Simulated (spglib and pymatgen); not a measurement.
Simulated powder pattern, Cu Kα, λ = 1.54184 Å (kinematic, ideal powder, no thermal factors, no anomalous dispersion; the 14 strongest lines at most, above 1 %, up to 2θ = 90°):

```json
[
 {"2θ (°)": "25.70", "I/Imax (%)": "31"},
 {"2θ (°)": "28.36", "I/Imax (%)": "100"},
 {"2θ (°)": "35.51", "I/Imax (%)": "97"},
 {"2θ (°)": "39.72", "I/Imax (%)": "44"},
 {"2θ (°)": "41.35", "I/Imax (%)": "32"},
 {"2θ (°)": "41.58", "I/Imax (%)": "61"},
 {"2θ (°)": "42.59", "I/Imax (%)": "27"},
 {"2θ (°)": "49.32", "I/Imax (%)": "18"},
 {"2θ (°)": "58.11", "I/Imax (%)": "14"},
 {"2θ (°)": "58.67", "I/Imax (%)": "31"},
 {"2θ (°)": "60.86", "I/Imax (%)": "14"},
 {"2θ (°)": "65.27", "I/Imax (%)": "28"},
 {"2θ (°)": "71.61", "I/Imax (%)": "12"},
 {"2θ (°)": "83.65", "I/Imax (%)": "16"}
]
```

Which structure gives this pattern?
(A) GdB2Ru3, P6/mmm (No. 191), a = b = 5.4988 Å, c = 3.0244 Å, α = β = 90.00°, γ = 120.00°
(B) GdRuC2, Cmcm (No. 63), a = 4.3674 Å, b = 9.3024 Å, c = 5.1995 Å, α = β = γ = 90.00°
(C) CeRu3C, Pm-3m (No. 221), a = b = c = 4.1594 Å, α = β = γ = 90.00°
(D) Gd(PRu)2, I4/mmm (No. 139), a = b = 4.0404 Å, c = 9.6590 Å, α = β = γ = 90.00°

B, GdRuC2, Cmcm (No. 63), a = 4.3674 Å, b = 9.3024 Å, c = 5.1995 Å, α = β = γ = 90.00°

Other candidates: CeRu3C, DFT-relaxed, Materials Project mp-1206127; Gd(PRu)2, DFT-relaxed, Materials Project mp-672215; GdB2Ru3, DFT-relaxed, Materials Project mp-22335.

Structure: Materials Project mp-582826, relaxed with DFT. (spglib and pymatgen; tolerance 0.01 Å.)
